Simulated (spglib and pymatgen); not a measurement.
The cell below is in an arbitrary setting: basis, origin, orientation and order of atoms are not standard.

```yaml
crystal:
  lattice:
    - [-3.77071, -3.52995, 7.83593]
    - [-0.46904, 2.93223, 12.33582]
    - [-4.11929, 2.65279, -0.78720]
  atoms:
    - { symbol: F, position: [0.33123, 0.43807, 0.10224] }
    - { symbol: F, position: [0.78042, 0.24418, 0.93432] }
    - { symbol: F, position: [0.86011, 0.93807, 0.62488] }
    - { symbol: F, position: [0.43671, 0.09080, 0.74916] }
    - { symbol: F, position: [0.55465, 0.24353, 0.62488] }
    - { symbol: F, position: [0.93671, 0.09080, 0.47796] }
    - { symbol: F, position: [0.70518, 0.09080, 0.08279] }
    - { symbol: F, position: [0.83123, 0.43807, 0.12488] }
    - { symbol: F, position: [0.52577, 0.74353, 0.12488] }
    - { symbol: F, position: [0.68070, 0.59080, 0.58279] }
    - { symbol: F, position: [0.08718, 0.93742, 0.93432] }
    - { symbol: F, position: [0.18070, 0.59080, 0.64433] }
    - { symbol: F, position: [0.79870, 0.74418, 0.79280] }
    - { symbol: F, position: [0.02577, 0.74353, 0.10224] }
    - { symbol: F, position: [0.28042, 0.24418, 0.29280] }
    - { symbol: F, position: [0.44917, 0.59080, 0.97796] }
    - { symbol: F, position: [0.94917, 0.59080, 0.24916] }
    - { symbol: F, position: [0.58718, 0.93742, 0.29280] }
    - { symbol: F, position: [0.20518, 0.09080, 0.14433] }
    - { symbol: F, position: [0.05465, 0.24353, 0.60224] }
    - { symbol: F, position: [0.36011, 0.93807, 0.60224] }
    - { symbol: F, position: [0.10546, 0.43742, 0.79280] }
    - { symbol: F, position: [0.60546, 0.43742, 0.43432] }
    - { symbol: F, position: [0.29870, 0.74418, 0.43432] }
    - { symbol: W, position: [0.56507, 0.59080, 0.28055] }
    - { symbol: W, position: [0.32081, 0.09080, 0.44657] }
    - { symbol: W, position: [0.82081, 0.09080, 0.78055] }
    - { symbol: W, position: [0.06507, 0.59080, 0.94657] }
```

**Question.** Determine the space group and list the independent atoms.

**Answer.** Orthorhombic, point group mmm, Pearson symbol oP28; the primitive cell holds 28 atoms. Sites, in one of the equivalent choices of origin:

Space group Pnma (No. 62); a = 9.385 Å, b = 8.539 Å, c = 4.962 Å, α = β = γ = 90.00°

| atom | site | symmetry | x | y | z |
|---|---|---|---|---|---|
| W | 4c | .m. | 0.1279 | 0.2500 | 0.0830 |
| F | 8d | 1 | 0.2409 | 0.0966 | 0.9292 |
| F | 4c | .m. | 0.0122 | 0.2500 | 0.7808 |
| F | 4c | .m. | 0.2438 | 0.2500 | 0.3856 |
| F | 8d | 1 | 0.0144 | 0.0973 | 0.2387 |

The structure is the DFT-relaxed one (GGA, GGA+U or r2SCAN) of Materials Project entry mp-555003. By spglib and pymatgen, symprec 0.01 Å.
